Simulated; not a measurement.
# MnTlCl3: electronic free energy of the static lattice less the lowest against volume, fitted and tested on a withheld row

System: MnTlCl3, 2 Mn, 2 Tl and 6 Cl in the cell, space group Pm-3m. From the study “Predicting a coupling of MnTlCl3 from a short series in isotropic strain”.

Method: PBEsol with U = 4 eV on Mn d; plane-wave spin-polarised DFT, collinear, PAW, exchange couplings from one run's states; PAW set soft_1. Settings shared by all rows: cutoff 420 eV, 3×6×6 k-mesh, Fermi-Dirac occupations, smearing width 0.05 eV, search for lower states off, 3×6×6 mesh for the sums, bands up to c98, PAW set soft 1, starting moments 4.4 -4.4 0 0 0 0 0 0 0 0 μB.

Each row is one run; the cell is scaled evenly and the fractional positions agree within 0.0002.

Results; the value marked ? is withheld (times on 4 threads of Arm Neoverse V1, shared host):

```
volume (Å³/atom)  electronic free energy of the static lattice less the lowest (meV/atom)     time
          23.051                                                                    16.44  2.1 min
          24.521                                                                     0.00  2.1 min
           25.28                                                                     0.68  2.3 min
          26.054                                                                     6.50  2.5 min
          26.843                                                                    16.90  2.4 min
          27.648                                                                        ?  2.4 min
          29.307                                                                    71.03  2.5 min
```

Fit the rows given and predict the electronic free energy of the static lattice less the lowest at volume = 27.648 Å³/atom.

**Law.** Energy against volume follows the Birch–Murnaghan form, which is a polynomial in the Eulerian strain: third order, a cubic in t = (V/26.054)^(−2/3) − 1. In symbols, E = c0 + c1 t + c2 t² + c3 t³, with electronic free energy of the static lattice less the lowest in meV/atom.

**Fit.** Least squares on 6 rows gives c0 = 6.4997, c1 = -409.822, c2 = 6040.3 and c3 = 1775.68.

```
volume (Å³/atom)          t  computed     fit  computed − fit
          23.051   0.085067     16.44  16.440           0.000
          24.521   0.041256      0.00  -0.002           0.002
           25.28   0.020309      0.68   0.683          -0.003
          26.054          0      6.50   6.500           0.000
          26.843  -0.019693     16.90  16.899           0.001
          29.307  -0.075439     71.03  71.030           0.000
```

The slope vanishes at t = 0.03343, so the minimum lies at V = 26.054 × (1 + t)^(−3/2) = 24.8 Å³/atom. There B = V d²E/dV² = (4/9)(1 + t)² (d²E/dt²) / V = 38.1 GPa.

**Prediction.** At volume = 27.648 Å³/atom, t = -0.038815, so the law predicts 31.403 meV/atom. The computed value is 31.43 meV/atom, 0.027 above the prediction. The row lies between fitted rows, so this is an interpolation. The miss is 17 times the rms residual of the fit, 0.002.

[Logs and program files are shortened in this print: banners, set-up blocks, solver, clock and traceback lines can be left out without a mark of their own.]

[Logs are printed without paths, hosts, clocks, repeated set-up lines and the standing remarks that a program may print on its own settings, such as how far it seeks lower states.]

[Hosts, paths, dates, database ids (printed as entryN), source tags and the programs' standing remarks are cut or masked in the printed files.]

[Where a cell is said to come from a database of computed structures, the database is the Materials Project.]
